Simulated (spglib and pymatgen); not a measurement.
The cell below is in an arbitrary setting: basis, origin, orientation and order of atoms are not standard.

```
CELL_PARAMETERS angstrom
      1.36554    -6.82068    -4.79761
      3.58253    -3.10382     5.43235
     -6.20233     4.52947     6.67828
ATOMIC_POSITIONS crystal
  Ho 0.01173 0.52556 0.44646
  Ho 0.51173 0.29966 0.44646
  Ho 0.85343 0.02556 0.44646
  Ho 0.35343 0.79966 0.44646
  Mn 0.42883 0.66261 0.19271
  Mn 0.43633 0.16261 0.70021
  Mn 0.83365 0.57486 0.94646
  Mn 0.53151 0.75036 0.94646
  Mn 0.33365 0.25036 0.94646
  Mn 0.03151 0.07486 0.94646
  Mn 0.93633 0.66261 0.70021
  Mn 0.92883 0.16261 0.19271
  O  0.95311 0.16261 0.71699
  O  0.75001 0.31559 0.94646
  O  0.13162 0.76934 0.68907
  O  0.64640 0.76934 0.20385
  O  0.23950 0.32659 0.44646
  O  0.73354 0.26934 0.20385
  O  0.45311 0.66261 0.71699
  O  0.25001 0.50963 0.94646
  O  0.71876 0.55588 0.68907
  O  0.14640 0.05588 0.20385
  O  0.21876 0.26934 0.68907
  O  0.41205 0.16261 0.17593
  O  0.62566 0.82659 0.44646
  O  0.73950 0.49863 0.44646
  O  0.63162 0.05588 0.68907
  O  0.11515 0.81559 0.94646
  O  0.23354 0.55588 0.20385
  O  0.61515 0.00963 0.94646
  O  0.91205 0.66261 0.17593
  O  0.12566 0.99863 0.44646
```

Problem. Reduce this cell to its standard setting and name the space group.

Solution. Orthorhombic, point group mmm, Pearson symbol oP32; the primitive cell holds 32 atoms. Sites, in one of the equivalent choices of origin:

Space group Pbam (No. 55); a = 7.210 Å, b = 8.450 Å, c = 5.673 Å, α = β = γ = 90.00°

```json
[
 {"atom": "Ho", "site": "4g", "symmetry": "..m", "x": "0.1371", "y": "0.1709", "z": "0.0000"},
 {"atom": "Mn", "site": "4f", "symmetry": "..2", "x": "0.0000", "y": "0.5000", "z": "0.2537"},
 {"atom": "Mn", "site": "4h", "symmetry": "..m", "x": "0.4123", "y": "0.3489", "z": "0.5000"},
 {"atom": "O", "site": "4e", "symmetry": "..2", "x": "0.0000", "y": "0.0000", "z": "0.2705"},
 {"atom": "O", "site": "4g", "symmetry": "..m", "x": "0.1640", "y": "0.4431", "z": "0.0000"},
 {"atom": "O", "site": "4h", "symmetry": "..m", "x": "0.1530", "y": "0.4326", "z": "0.5000"},
 {"atom": "O", "site": "8i", "symmetry": "1", "x": "0.3933", "y": "0.2064", "z": "0.2426"}
]
```

Structure: Materials Project mp-510225, relaxed with DFT. By spglib and pymatgen, symprec 0.01 Å.
